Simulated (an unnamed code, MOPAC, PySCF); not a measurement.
Isomers of C4H10O: 1 is CC(C)(C)O, 2 is CCOCC; one conformer of each (the lowest of an xTB search), B3LYP-D3(BJ)/def2-TZVP minima.
Isomer 1 (charge 0, multiplicity 1):
```xyz
15

C      1.13546    -0.81576    -0.37654
C      0.05116     0.08348     0.21757
C      0.04925     1.44981    -0.45607
C     -1.32274    -0.57866     0.11134
O      0.35117     0.35054     1.59968
H      2.11485    -0.34988    -0.26295
H      1.15456    -1.78422     0.13050
H      0.95801    -0.99944    -1.43800
H     -0.70176     2.09429     0.00188
H     -0.17346     1.35487    -1.51972
H      1.02372     1.92631    -0.34443
H     -2.08308     0.05622     0.56740
H     -1.32705    -1.54347     0.62561
H     -1.59601    -0.75587    -0.93070
H      0.36594    -0.48821     2.07442
```
Isomer 2 (charge 0, multiplicity 1):
| atom | x (Å) | y (Å) | z (Å) |
|---|---|---|---|
| C | -2.3090 | 0.4673 | -0.1416 |
| C | -0.9593 | 0.0482 | 0.4007 |
| O | -0.1130 | -0.2589 | -0.6933 |
| C | 1.1461 | -0.8021 | -0.3334 |
| C | 2.1141 | 0.2224 | 0.2423 |
| H | -2.9877 | 0.7128 | 0.6774 |
| H | -2.2071 | 1.3452 | -0.7809 |
| H | -2.7513 | -0.3364 | -0.7316 |
| H | -1.0591 | -0.8349 | 1.0485 |
| H | -0.5307 | 0.8536 | 1.0102 |
| H | 1.5536 | -1.2217 | -1.2547 |
| H | 1.0036 | -1.6309 | 0.3744 |
| H | 2.2399 | 1.0560 | -0.4506 |
| H | 3.0904 | -0.2388 | 0.4074 |
| H | 1.7692 | 0.6183 | 1.1984 |

No zero-point or thermal terms.

Rows in 6-31G*, STO-3G carry no dispersion term and start afresh at each structure (6-31G* with six Cartesian d functions). The state that PM3 reach isn't checked.

Codes used: the unnamed code with Gaussian orbitals; MOPAC for PM3 (differences of heats of formation); PySCF for 6-31G* rows, STO-3G rows. Each number belongs to the level named beside it.

Problem. One of these levels gives -0.11 kcal/mol for the electronic energy of isomer 2 less that of isomer 1. Name it.
(A) M06-2X/6-31G*
(B) HF/STO-3G
(C) BLYP/def2-TZVPP
(D) PM3

Solution. B, HF/STO-3G. The others give 12.79 (PM3), 9.68 (BLYP/def2-TZVPP), 8.90 (M06-2X/6-31G*)
